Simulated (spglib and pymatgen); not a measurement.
**NdCuTeO in P4/nmm**

```cif
data_Cu2Nd2O2Te2
_chemical_formula_sum 'Nd2 Cu2 Te2 O2'
_space_group_name_H-M_alt 'P4/nmm :1'
_space_group_IT_number 129
_space_group_name_Hall 'P 4ab 2ab -1ab'
_cell_length_a 4.12293
_cell_length_b 4.12293
_cell_length_c 9.40757
_cell_angle_alpha 90.000
_cell_angle_beta 90.000
_cell_angle_gamma 90.000
loop_
_space_group_symop_operation_xyz
  'x, y, z'
  '-y+1/2, x+1/2, z'
  '-x, -y, z'
  'y+1/2, -x+1/2, z'
  'x+1/2, -y+1/2, -z'
  '-y, -x, -z'
  '-x+1/2, y+1/2, -z'
  'y, x, -z'
  '-x+1/2, -y+1/2, -z'
  'y, -x, -z'
  'x+1/2, y+1/2, -z'
  '-y, x, -z'
  '-x, y, z'
  'y+1/2, x+1/2, z'
  'x, -y, z'
  '-y+1/2, -x+1/2, z'
loop_
_atom_site_label
_atom_site_type_symbol
_atom_site_symmetry_multiplicity
_atom_site_Wyckoff_symbol
_atom_site_fract_x
_atom_site_fract_y
_atom_site_fract_z
_atom_site_occupancy
Nd1 Nd 2 c 0.00000 0.50000 0.37673 1
Cu1 Cu 2 a 0.00000 0.00000 0.00000 1
Te1 Te 2 c 0.50000 0.00000 0.17955 1
O1 O 2 b 0.50000 0.50000 0.50000 1
```

How many optical modes are there at Γ, of which symmetry, and which show in IR and Raman spectra?

Point group 4/mmm, 8 atoms in the primitive cell, 24 modes. Γ = 2A1g + 2B1g + 4Eg + 4A2u + 4Eu. Acoustic: A2u + Eu. IR active: 3A2u + 3Eu. Raman active: 2A1g + 2B1g + 4Eg. Silent: none. (Labels as in phonopy's character tables, standard setting.)

Structure: Materials Project mp-974307, relaxed with DFT. Analysis: spglib and pymatgen, 0.01 Å.
